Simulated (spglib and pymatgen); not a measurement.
**Cs₂NaInH₆ in Fm-3m**

Space group Fm-3m (No. 225); a = 8.8553 Å, b = 8.8553 Å, c = 8.8553 Å, α = 90.00°, β = 90.00°, γ = 90.00°

```tsv
atom	site	symmetry	x	y	z
Cs	8c	-43m	0.2500	0.2500	0.2500
Na	4b	m-3m	0.5000	0.5000	0.5000
In	4a	m-3m	0.0000	0.0000	0.0000
H	24e	4m.m	0.0000	0.0000	0.2230
```

Q: Generate every atomic position in the conventional cell.

A: 40 atoms, in fractional coordinates:

```
atom       x       y       z
----  ------  ------  ------
Cs    0.2500  0.2500  0.2500
Cs    0.2500  0.2500  0.7500
Cs    0.2500  0.7500  0.2500
Cs    0.2500  0.7500  0.7500
Cs    0.7500  0.2500  0.2500
Cs    0.7500  0.2500  0.7500
Cs    0.7500  0.7500  0.2500
Cs    0.7500  0.7500  0.7500
Na    0.0000  0.0000  0.5000
Na    0.0000  0.5000  0.0000
Na    0.5000  0.0000  0.0000
Na    0.5000  0.5000  0.5000
In    0.0000  0.0000  0.0000
In    0.0000  0.5000  0.5000
In    0.5000  0.0000  0.5000
In    0.5000  0.5000  0.0000
H     0.0000  0.0000  0.2230
H     0.0000  0.0000  0.7770
H     0.0000  0.2230  0.0000
H     0.0000  0.2770  0.5000
H     0.0000  0.5000  0.2770
H     0.0000  0.5000  0.7230
H     0.0000  0.7230  0.5000
H     0.0000  0.7770  0.0000
H     0.2230  0.0000  0.0000
H     0.2230  0.5000  0.5000
H     0.2770  0.0000  0.5000
H     0.2770  0.5000  0.0000
H     0.5000  0.0000  0.2770
H     0.5000  0.0000  0.7230
H     0.5000  0.2230  0.5000
H     0.5000  0.2770  0.0000
H     0.5000  0.5000  0.2230
H     0.5000  0.5000  0.7770
H     0.5000  0.7230  0.0000
H     0.5000  0.7770  0.5000
H     0.7230  0.0000  0.5000
H     0.7230  0.5000  0.0000
H     0.7770  0.0000  0.0000
H     0.7770  0.5000  0.5000
```

Coordinates from mp-989610 of the Materials Project (computed, not measured). Worked out with spglib and pymatgen to 0.01 Å.
